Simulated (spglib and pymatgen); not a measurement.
```cif
data_Cd6Cs4K4O10
_chemical_formula_sum 'K4 Cs4 Cd6 O10'
_space_group_name_H-M_alt 'P-1'
_space_group_IT_number 2
_space_group_name_Hall '-P 1'
_cell_length_a 6.71165
_cell_length_b 9.43888
_cell_length_c 9.60842
_cell_angle_alpha 65.650
_cell_angle_beta 73.906
_cell_angle_gamma 71.574
loop_
_atom_site_label
_atom_site_type_symbol
_atom_site_symmetry_multiplicity
_atom_site_Wyckoff_symbol
_atom_site_fract_x
_atom_site_fract_y
_atom_site_fract_z
_atom_site_occupancy
K1 K 2 i 0.94320 0.04820 0.30560 1
K2 K 2 i 0.75870 0.42860 0.02290 1
Cs1 Cs 2 i 0.04910 0.57510 0.64900 1
Cs2 Cs 2 i 0.38930 0.71200 0.24550 1
Cd1 Cd 2 i 0.40120 0.18110 0.49690 1
Cd2 Cd 2 i 0.12630 0.14040 0.90840 1
Cd3 Cd 2 i 0.43250 0.17020 0.17080 1
O1 O 2 i 0.18240 0.28230 0.01940 1
O2 O 2 i 0.43560 0.36430 0.25840 1
O3 O 2 i 0.68020 0.00140 0.59510 1
O4 O 2 i 0.11030 0.25290 0.65440 1
O5 O 2 i 0.76770 0.12190 0.03960 1
```

### Question
Compute the powder pattern for Cu Kα radiation (λ = 1.54184 Å).

### Answer
Simulated powder pattern, Cu Kα, λ = 1.54184 Å (kinematic, ideal powder, no thermal factors, no anomalous dispersion; the 30 strongest lines at most, above 1 %, up to 2θ = 90°):

```
2θ (°)  d (Å)  I/Imax (%)                hkl
------  -----  ----------  -----------------
14.87   5.956          20              (111)
15.58   5.689          36              (110)
20.32   4.369          39        (121)+(112)
21.24   4.184          19              (020)
27.50   3.244          18           (-1 1 2)
28.23   3.161         100  (1 -2 0)+(-1 2 1)
28.45   3.137          16              (200)
28.57   3.124          24              (201)
28.71   3.110          23              (113)
28.85   3.095          71           (1 2 -1)
28.89   3.090          27              (221)
28.95   3.084          17              (131)
29.02   3.077          26              (013)
29.24   3.054          31              (212)
29.57   3.021          38              (132)
29.95   2.983          25              (031)
30.01   2.978          33              (222)
30.57   2.924          49           (1 1 -2)
30.83   2.901          64              (023)
31.96   2.801          85              (103)
31.97   2.800          79     (-2 0 1)+(130)
34.04   2.634          28           (2 -1 1)
36.00   2.495          25              (033)
38.30   2.350          17              (142)
38.89   2.316          13              (141)
41.32   2.185          14              (224)
44.53   2.035          17           (0 -3 2)
46.81   1.941          24           (-1 0 4)
49.89   1.828          15              (334)
50.17   1.818          16           (-2 3 2)
```

Structure: Materials Project mp-650532, relaxed with DFT. (spglib and pymatgen; tolerance 0.01 Å.)
